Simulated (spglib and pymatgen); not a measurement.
# Ti$_{6}$Al$_{16}$Ru$_{7}$: one structure

```yaml
crystal:
  lattice:
    - [0.00000, 6.09042, 6.09042]
    - [6.09042, 0.00000, 6.09042]
    - [6.09042, 6.09042, 0.00000]
  atoms:
    - { symbol: Ti, position: [0.70762, 0.70762, 0.29238] }
    - { symbol: Ti, position: [0.29238, 0.29238, 0.70762] }
    - { symbol: Ti, position: [0.29238, 0.70762, 0.70762] }
    - { symbol: Ti, position: [0.70762, 0.29238, 0.29238] }
    - { symbol: Ti, position: [0.70762, 0.29238, 0.70762] }
    - { symbol: Ti, position: [0.29238, 0.70762, 0.29238] }
    - { symbol: Al, position: [0.87978, 0.87978, 0.36066] }
    - { symbol: Al, position: [0.12022, 0.12022, 0.63934] }
    - { symbol: Al, position: [0.12022, 0.63934, 0.12022] }
    - { symbol: Al, position: [0.87978, 0.36066, 0.87978] }
    - { symbol: Al, position: [0.87978, 0.87978, 0.87978] }
    - { symbol: Al, position: [0.12022, 0.12022, 0.12022] }
    - { symbol: Al, position: [0.63934, 0.12022, 0.12022] }
    - { symbol: Al, position: [0.36066, 0.87978, 0.87978] }
    - { symbol: Al, position: [0.65755, 0.65755, 0.02735] }
    - { symbol: Al, position: [0.34245, 0.34245, 0.97265] }
    - { symbol: Al, position: [0.34245, 0.97265, 0.34245] }
    - { symbol: Al, position: [0.65755, 0.02735, 0.65755] }
    - { symbol: Al, position: [0.65755, 0.65755, 0.65755] }
    - { symbol: Al, position: [0.34245, 0.34245, 0.34245] }
    - { symbol: Al, position: [0.97265, 0.34245, 0.34245] }
    - { symbol: Al, position: [0.02735, 0.65755, 0.65755] }
    - { symbol: Ru, position: [0.00000, 0.00000, 0.00000] }
    - { symbol: Ru, position: [0.00000, 0.00000, 0.50000] }
    - { symbol: Ru, position: [0.50000, 0.50000, 0.00000] }
    - { symbol: Ru, position: [0.50000, 0.00000, 0.00000] }
    - { symbol: Ru, position: [0.00000, 0.50000, 0.50000] }
    - { symbol: Ru, position: [0.00000, 0.50000, 0.00000] }
    - { symbol: Ru, position: [0.50000, 0.00000, 0.50000] }
```

**Question.** Convert this structure to an XYZ file.

**Answer.** 
```xyz
29
Lattice="0.0000 6.0904 6.0904 6.0904 0.0000 6.0904 6.0904 6.0904 0.0000" Properties=species:S:1:pos:R:3 pbc="T T T"
Ti     6.0904     6.0904     8.6194
Ti     6.0904     6.0904     3.5614
Ti     8.6194     6.0904     6.0904
Ti     3.5614     6.0904     6.0904
Ti     6.0904     8.6194     6.0904
Ti     6.0904     3.5614     6.0904
Al     7.5548     7.5548    10.7165
Al     4.6260     4.6260     1.4644
Al     4.6260     1.4644     4.6260
Al     7.5548    10.7165     7.5548
Al    10.7165    10.7165    10.7165
Al     1.4644     1.4644     1.4644
Al     1.4644     4.6260     4.6260
Al    10.7165     7.5548     7.5548
Al     4.1713     4.1713     8.0095
Al     8.0095     8.0095     4.1713
Al     8.0095     4.1713     8.0095
Al     4.1713     8.0095     4.1713
Al     8.0095     8.0095     8.0095
Al     4.1713     4.1713     4.1713
Al     4.1713     8.0095     8.0095
Al     8.0095     4.1713     4.1713
Ru     0.0000     0.0000     0.0000
Ru     3.0452     3.0452     0.0000
Ru     3.0452     3.0452     6.0904
Ru     0.0000     3.0452     3.0452
Ru     6.0904     3.0452     3.0452
Ru     3.0452     0.0000     3.0452
Ru     3.0452     6.0904     3.0452
```

The structure is the DFT-relaxed one (GGA, GGA+U or r2SCAN) of Materials Project entry mp-1193118. By spglib and pymatgen, symprec 0.01 Å.
